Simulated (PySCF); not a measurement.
Ga(H)(Me)(vinyl) (C3H7Ga), SMILES C=[CH][GaH][CH3]. Atoms are numbered in the order given.

```xyz
11

Ga    -0.3044    -0.3372     0.0000
H     -1.8708    -0.1995     0.0000
C      0.5594    -2.0999     0.0000
H      0.2408    -2.6794     0.8828
H      0.2408    -2.6794    -0.8828
H      1.6583    -2.0429     0.0000
C      0.6933     1.3422     0.0000
C      0.0532     2.5262     0.0000
H      1.7934     1.3657     0.0000
H      0.5823     3.4898     0.0000
H     -1.0435     2.5876     0.0000
```

Geometry optimised at r2SCAN-D4/def2-SVP. The structure was generated by enumeration; whether it is a known compound was not checked. Other conformers were not sampled.

All values below come from PBE/pcSseg-1 in PySCF.

GIAO shieldings, no solvent; atoms listed in one row are averaged. δ = σ(ref) − σ: ¹H against TMS (σ = 31.49 ppm); ¹³C against TMS (σ = 182.0 ppm), references at their B3LYP-D3(BJ)/def2-TZVP geometries, non-relativistic.

| nucleus | atoms | count | δ (ppm) |
|---|---|---|---|
| ¹H | H9 | 1 | 7.51 |
| ¹H | H10 | 1 | 7.34 |
| ¹H | H11 | 1 | 6.81 |
| ¹H | H2 | 1 | 6.40 |
| ¹H | H4, H5, H6 | 3 | 0.67 |
| ¹³C | C7 | 1 | 160.0 |
| ¹³C | C8 | 1 | 153.6 |
| ¹³C | C3 | 1 | 2.2 |
